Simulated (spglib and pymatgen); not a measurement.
```cif
data_Ca4F16Zn4
_chemical_formula_sum 'Ca4 Zn4 F16'
_space_group_name_H-M_alt 'I41/a :1'
_space_group_IT_number 88
_space_group_name_Hall 'I 4bw -1bw'
_cell_length_a 5.26056
_cell_length_b 5.26056
_cell_length_c 10.99761
_cell_angle_alpha 90.000
_cell_angle_beta 90.000
_cell_angle_gamma 90.000
loop_
_space_group_symop_operation_xyz
  'x, y, z'
  '-y, x+1/2, z+1/4'
  '-x+1/2, -y+1/2, z+1/2'
  'y+1/2, -x, z+3/4'
  '-x, -y+1/2, -z+1/4'
  'y, -x, -z'
  'x+1/2, y, -z+3/4'
  '-y+1/2, x+1/2, -z+1/2'
  'x+1/2, y+1/2, z+1/2'
  '-y+1/2, x, z+3/4'
  '-x, -y, z'
  'y, -x+1/2, z+1/4'
  '-x+1/2, -y, -z+3/4'
  'y+1/2, -x+1/2, -z+1/2'
  'x, y+1/2, -z+1/4'
  '-y, x, -z'
loop_
_atom_site_label
_atom_site_type_symbol
_atom_site_symmetry_multiplicity
_atom_site_Wyckoff_symbol
_atom_site_fract_x
_atom_site_fract_y
_atom_site_fract_z
_atom_site_occupancy
Ca1 Ca 4 a 0.00000 0.00000 0.00000 1
Zn1 Zn 4 b 0.00000 0.00000 0.50000 1
F1 F 16 f 0.24070 0.32061 0.08961 1
```

**Question.** Can this crystal be polar, piezoelectric or chiral, and how many independent tensor components has it?

**Answer.** 
| Quantity | Result |
|---|---|
| Point group | 4/m |
| Centre of inversion | yes |
| Chiral (Sohncke) group | no |
| Spontaneous polarisation | forbidden |
| Dielectric tensor | 2 independent; non-zero ε11, ε22, ε33 |
| Piezoelectric tensor | all zero |
| Elastic tensor | 7 independent; non-zero C11, C12, C13, C16, C22, C23, C26, C33, C44, C55, C66 |

(Cartesian frame: a along x, b in the xy plane; Voigt indices.)

Coordinates from mp-5104 of the Materials Project (computed, not measured). By spglib and pymatgen, symprec 0.01 Å.
